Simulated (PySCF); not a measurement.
Gas-phase reaction: SnCl2 + H2 → SnH2Cl2

Method: PySCF energies (xtb for GFN2) plus ideal-gas RRHO corrections (1 bar). † marks an energy on the PBE0/def2-TZVP geometry and frequencies; other levels use their own. CCSD(T) freezes the core. All species are closed-shell singlets. B3LYP is the form with VWN-RPA correlation. Sn: scalar-relativistic def2 core potential, no spin-orbit coupling. SnH2Cl2: computed as isolated molecules; such fragments, hydroxides, amides, oligomers or adducts are transient or little studied in the gas. CCSD(T) isn't extrapolated to the basis-set limit; its ΔH°(298 K) is 11.9 kJ in def2-SVP and 19.5 kJ in def2-TZVPP. The harmonic model lacks anharmonicity and excited electronic states, which grow with temperature; levels with a mode under 35 cm⁻¹ are left out. Soft modes under 120 cm⁻¹ make the harmonic entropy rough for SnCl2, SnH2Cl2.

ΔH° and ΔS° at 298 K: B3LYP/def2-TZVP† 55 kJ, -122 J/K; CCSD(T)/def2-SVP† 12 kJ, -122 J/K; GFN2-xTB 147 kJ, -118 J/K; r2SCAN/def2-TZVP† 32 kJ, -122 J/K; ωB97M-V/def2-TZVP† 24 kJ, -122 J/K.

Q: With the heat capacities included, give log10 K (1 bar) at 500, 600, 1400, 1600, 1800 K from B3LYP/def2-TZVP†, CCSD(T)/def2-SVP†, GFN2-xTB, r2SCAN/def2-TZVP†, ωB97M-V/def2-TZVP†.

A: 
```csv
T (K),B3LYP/def2-TZVP†,CCSD(T)/def2-SVP†,GFN2-xTB,r2SCAN/def2-TZVP†,ωB97M-V/def2-TZVP†
500,-12.2,-7.6,-21.5,-9.7,-8.9
600,-11.2,-7.4,-18.9,-9.2,-8.5
1400,-8.4,-6.8,-11.5,-7.5,-7.2
1600,-8.1,-6.7,-10.7,-7.4,-7.1
1800,-7.9,-6.6,-10.1,-7.2,-7.0
```
